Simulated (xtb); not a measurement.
xtb input (GFN2-xTB):

```bash
xtb mol.xyz --gfn 2 --sp --chrg 0 --uhf 0
```
mol.xyz:
```
4

C      0.00796722     0.00263996    -0.47439277
C     -0.01370842    -0.00454233     0.81624189
H      0.90854605     0.29524671    -1.00896672
H     -0.87409882    -0.28383251    -1.04212799
```

End of the output:

```
         :::::::::::::::::::::::::::::::::::::::::::::::::::::
         ::                     SUMMARY                     ::
         :::::::::::::::::::::::::::::::::::::::::::::::::::::
         :: total energy              -5.119403163625 Eh    ::
         :: gradient norm              0.015343524686 Eh/a0 ::
         :: HOMO-LUMO gap              2.465904673777 eV    ::
         ::.................................................::
         :: SCC energy                -5.216880470747 Eh    ::
         :: -> isotropic ES           -0.008286536116 Eh    ::
         :: -> anisotropic ES         -0.001096002225 Eh    ::
         :: -> anisotropic XC          0.010354311814 Eh    ::
         :: -> dispersion             -0.000798585535 Eh    ::
         :: repulsion energy           0.097477307122 Eh    ::
         :: add. restraining           0.000000000000 Eh    ::
         :: total charge              -0.000000000000 e     ::
         :::::::::::::::::::::::::::::::::::::::::::::::::::::

           -------------------------------------------------
          |                Property Printout                |
           -------------------------------------------------

    * Orbital Energies and Occupations

         #    Occupation            Energy/Eh            Energy/eV
      -------------------------------------------------------------
         1        2.0000           -0.6356502             -17.2969
         2        2.0000           -0.5508667             -14.9898
         3        2.0000           -0.5105400             -13.8925
         4        2.0000           -0.4291056             -11.6766
         5        2.0000           -0.4089700             -11.1286 (HOMO)
         6                         -0.3183496              -8.6627 (LUMO)
         7                         -0.2111515              -5.7457
         8                          0.1350265               3.6743
         9                          0.2893006               7.8723
        10                          0.6274792              17.0746
      -------------------------------------------------------------
                  HL-Gap            0.0906203 Eh            2.4659 eV
             Fermi-level           -0.3636598 Eh           -9.8957 eV

     #   Z          covCN         q      C6AA      α(0)
     1   6 C        2.830    -0.069    29.714     8.932
     2   6 C        0.981    -0.142    40.547    10.695
     3   1 H        0.925     0.106     1.733     2.059
     4   1 H        0.925     0.106     1.733     2.059

 Mol. C6AA /au·bohr⁶  :        208.739291
Note: The following floating-point exceptions are signalling: IEEE_DENORMAL
normal termination of xtb
 Mol. C8AA /au·bohr⁸  :       5284.822431
 Mol. α(0) /au        :         23.745208

Wiberg/Mayer (AO) data.
largest (>0.10) Wiberg bond orders for each atom

 ---------------------------------------------------------------------------
     #   Z sym  total        # sym  WBO       # sym  WBO       # sym  WBO
 ---------------------------------------------------------------------------
     1   6 C    3.988 --     2 C    2.231     3 H    0.879     4 H    0.879
     2   6 C    2.436 --     1 C    2.231     4 H    0.103     3 H    0.103
     3   1 H    0.989 --     1 C    0.879     2 C    0.103
     4   1 H    0.989 --     1 C    0.879     2 C    0.103
 ---------------------------------------------------------------------------

Topologies differ in total number of bonds
Writing topology from bond orders to xtbtopo.mol

molecular dipole:
                 x           y           z       tot (Debye)
 q only:        0.010       0.003      -0.567
   full:        0.019       0.006      -1.106       2.812
molecular quadrupole (traceless):
                xx          xy          yy          xz          yz          zz
 q only:        0.368       0.292      -0.437       0.007       0.002       0.069
  q+dip:        1.041       0.784      -1.119       0.021       0.007       0.077
   full:        1.960       0.849      -0.379       0.064       0.021      -1.581

           -------------------------------------------------
          | TOTAL ENERGY               -5.119403163625 Eh   |
          | GRADIENT NORM               0.015343524686 Eh/α |
          | HOMO-LUMO GAP               2.465904673777 eV   |
           -------------------------------------------------

------------------------------------------------------------------------
------------------------------------------------------------------------
 total:
 SCF:
```
